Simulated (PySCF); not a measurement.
```xyz
3

Al    -0.0003     0.5491     0.0000
H     -1.3739    -0.2751     0.0000
H      1.3741    -0.2739     0.0000
```

Charge 0, multiplicity 2.

**Question.** Give the Mulliken and meta-Löwdin atomic charges from PBE-D3(BJ)/def2-TZVP // PBE0-D3(BJ)/def2-TZVP (PySCF).

**Answer.** 
| atom | Mulliken (e) | meta-Löwdin (e) |
|---|---|---|
| Al1 | 0.16 | 0.23 |
| H2 | -0.08 | -0.12 |
| H3 | -0.08 | -0.12 |
